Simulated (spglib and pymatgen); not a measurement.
Space group Fm-3m (No. 225); a = b = c = 8.391 Å, α = β = γ = 90.00°

| atom | site | symmetry | x | y | z |
|---|---|---|---|---|---|
| Tl | 8c | -43m | 0.2500 | 0.2500 | 0.2500 |
| Si | 4a | m-3m | 0.0000 | 0.0000 | 0.0000 |
| F | 24e | 4m.m | 0.0000 | 0.0000 | 0.2030 |

Compute the powder pattern for Cu Kα radiation (λ = 1.54184 Å).

Simulated powder pattern, Cu Kα, λ = 1.54184 Å (kinematic, ideal powder, no thermal factors, no anomalous dispersion; the 30 strongest lines at most, above 1 %, up to 2θ = 90°):

```json
[
 {"2θ (°)": "18.31", "d (Å)": "4.845", "I/Imax (%)": "6.4", "hkl": "(111)"},
 {"2θ (°)": "21.18", "d (Å)": "4.196", "I/Imax (%)": "74", "hkl": "(200)"},
 {"2θ (°)": "30.12", "d (Å)": "2.967", "I/Imax (%)": "100", "hkl": "(220)"},
 {"2θ (°)": "37.11", "d (Å)": "2.422", "I/Imax (%)": "53", "hkl": "(222)"},
 {"2θ (°)": "43.12", "d (Å)": "2.098", "I/Imax (%)": "32", "hkl": "(400)"},
 {"2θ (°)": "48.52", "d (Å)": "1.876", "I/Imax (%)": "43", "hkl": "(420)"},
 {"2θ (°)": "53.50", "d (Å)": "1.713", "I/Imax (%)": "38", "hkl": "(422)"},
 {"2θ (°)": "57.03", "d (Å)": "1.615", "I/Imax (%)": "1.5", "hkl": "(511)+(333)"},
 {"2θ (°)": "62.62", "d (Å)": "1.483", "I/Imax (%)": "19", "hkl": "(440)"},
 {"2θ (°)": "66.90", "d (Å)": "1.399", "I/Imax (%)": "22", "hkl": "(442)+(600)"},
 {"2θ (°)": "71.05", "d (Å)": "1.327", "I/Imax (%)": "22", "hkl": "(620)"},
 {"2θ (°)": "75.09", "d (Å)": "1.265", "I/Imax (%)": "17", "hkl": "(622)"},
 {"2θ (°)": "79.06", "d (Å)": "1.211", "I/Imax (%)": "5.9", "hkl": "(444)"},
 {"2θ (°)": "82.98", "d (Å)": "1.164", "I/Imax (%)": "8.4", "hkl": "(640)"},
 {"2θ (°)": "86.86", "d (Å)": "1.121", "I/Imax (%)": "25", "hkl": "(642)"}
]
```

Coordinates from mp-5033 of the Materials Project (computed, not measured). (spglib and pymatgen; tolerance 0.01 Å.)
